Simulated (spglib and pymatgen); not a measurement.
## Ti₄CoS₈ in C2/m

Space group C2/m (No. 12); a = 11.381 Å, b = 6.834 Å, c = 8.177 Å, α = γ = 90.00°, β = 133.78°

```json
[
 {"atom": "Ti", "site": "4i", "symmetry": "m", "x": "0.2569", "y": "0.0000", "z": "0.0051"},
 {"atom": "Ti", "site": "4h", "symmetry": "2", "x": "0.5000", "y": "0.2418", "z": "0.5000"},
 {"atom": "Co", "site": "2a", "symmetry": "2/m", "x": "0.0000", "y": "0.0000", "z": "0.0000"},
 {"atom": "S", "site": "4i", "symmetry": "m", "x": "0.0355", "y": "0.0000", "z": "0.3286"},
 {"atom": "S", "site": "4i", "symmetry": "m", "x": "0.0443", "y": "0.5000", "z": "0.3342"},
 {"atom": "S", "site": "8j", "symmetry": "1", "x": "0.2067", "y": "0.2460", "z": "0.1670"}
]
```

Q: Decompose the zone-centre vibrations into irreducible representations and say which are IR or Raman active.

A: Point group 2/m, 13 atoms in the primitive cell, 39 modes. Γ = 10Ag + 8Bg + 8Au + 13Bu. Acoustic: Au + 2Bu. IR active: 7Au + 11Bu. Raman active: 10Ag + 8Bg. Silent: none. (Labels as in phonopy's character tables, standard setting.)

Coordinates from mp-1105097 of the Materials Project (computed, not measured). Analysis: spglib and pymatgen, 0.01 Å.
